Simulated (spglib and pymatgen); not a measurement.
Simulated powder pattern, Cu Kα, λ = 1.54184 Å (kinematic, ideal powder, no thermal factors, no anomalous dispersion; the 14 strongest lines at most, above 1 %, up to 2θ = 90°):

```tsv
2θ (°)	I/Imax (%)
25.22	36
32.62	57
35.62	67
38.74	88
41.36	56
42.41	100
45.43	51
47.47	34
59.02	32
63.10	31
63.97	15
66.06	21
75.42	21
81.92	15
```

### Question
Pick the candidate that matches the pattern.
A) Ho3GaO6, Cmc2₁ (No. 36), a = 8.7798 Å, b = 11.0090 Å, c = 5.3770 Å, α = β = γ = 90.00°
B) Ho(CoB)4, P4₂/nmc, origin choice 1 (No. 137), a = b = 5.0028 Å, c = 6.9742 Å, α = β = γ = 90.00°
C) HoGa2Co3, P6/mmm (No. 191), a = b = 8.7323 Å, c = 3.9929 Å, α = β = 90.00°, γ = 120.00°
D) Ho4Ga16Co3, P4/mmm (No. 123), a = b = 5.9524 Å, c = 10.9527 Å, α = β = γ = 90.00°

### Answer
C, HoGa2Co3, P6/mmm (No. 191), a = b = 8.7323 Å, c = 3.9929 Å, α = β = 90.00°, γ = 120.00°

Other candidates: Ho(CoB)4, DFT-relaxed, Materials Project mp-1188650; Ho4Ga16Co3, DFT-relaxed, Materials Project mp-978039; Ho3GaO6, DFT-relaxed, Materials Project mp-31114.

Structure: Materials Project mp-1105905, relaxed with DFT. Analysis: spglib and pymatgen, 0.01 Å.
